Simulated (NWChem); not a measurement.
```tsv
	SMILES	formula	geometry optimised at
A	[Ge]([F])([CH3])([F])[OH]	CH4F2GeO	PBE0/def2-SVP
B	[SbH]([Cl])[Cl]	SbHCl2	PBE-D3(BJ)/def2-SVP
C	F[Si](F)(Cl)Cl	SiCl2F2	PBE0/def2-SVP
D	[OH][InH2]	InH3O	PBE0/def2-SVP
```

Q: Rank by dipole moment, lowest first, as NWChem gives it at TPSS/def2-TZVPP; def2 core potentials past Kr. Flexible species stand in one conformer each, which need not be the lowest.

A: C (0.72 D), D (1.67 D), A (1.94 D), B (2.81 D)
